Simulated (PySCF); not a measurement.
Gas-phase reaction: 2 TaCl5 + O2 = 2 TaOCl3 + 2 Cl2

Method: PySCF energies plus ideal-gas RRHO corrections (1 bar). † marks an energy on the PBE0/def2-TZVP geometry and frequencies; other levels use their own. Open shells (unrestricted): O2 (multiplicity 3); the rest are closed-shell singlets. Ta: scalar-relativistic def2 core potential, no spin-orbit coupling.

PBE/def2-SVP gives ΔH°(298 K) = 80 kJ.

What do PBE/def2-TZVP†, LDA/def2-TZVP†, PBE0/def2-TZVP give?

PBE/def2-TZVP†: 8 kJ; LDA/def2-TZVP†: 53 kJ; PBE0/def2-TZVP: 31 kJ. For scale, ΔH°(298 K) is 80 kJ at this level, 13 kJ at ωB97M-V/def2-TZVP†, and runs from -37 to 104 kJ over the 17 levels computed († marks an energy on the PBE0/def2-TZVP geometry).
